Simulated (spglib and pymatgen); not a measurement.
# ErPPd in Pnma

```cif
data_Er4P4Pd4
_chemical_formula_sum 'Er4 P4 Pd4'
_space_group_name_H-M_alt 'Pnma'
_space_group_IT_number 62
_space_group_name_Hall '-P 2ac 2n'
_cell_length_a 6.86527
_cell_length_b 3.96670
_cell_length_c 7.68814
_cell_angle_alpha 90.000
_cell_angle_beta 90.000
_cell_angle_gamma 90.000
loop_
_atom_site_label
_atom_site_type_symbol
_atom_site_symmetry_multiplicity
_atom_site_Wyckoff_symbol
_atom_site_fract_x
_atom_site_fract_y
_atom_site_fract_z
_atom_site_occupancy
Er1 Er 4 c 0.03180 0.25000 0.18805 1
P1 P 4 c 0.24780 0.25000 0.87684 1
Pd1 Pd 4 c 0.14882 0.25000 0.56162 1
```

Q: How many optical modes are there at Γ, of which symmetry, and which show in IR and Raman spectra?

A: Point group mmm, 12 atoms in the primitive cell, 36 modes. Γ = 6Ag + 3B1g + 6B2g + 3B3g + 3Au + 6B1u + 3B2u + 6B3u. Acoustic: B1u + B2u + B3u. IR active: 5B1u + 2B2u + 5B3u. Raman active: 6Ag + 3B1g + 6B2g + 3B3g. Silent: 3Au. (Labels as in phonopy's character tables, standard setting.)

Structure: Materials Project mp-8919, relaxed with DFT. By spglib and pymatgen, symprec 0.01 Å.
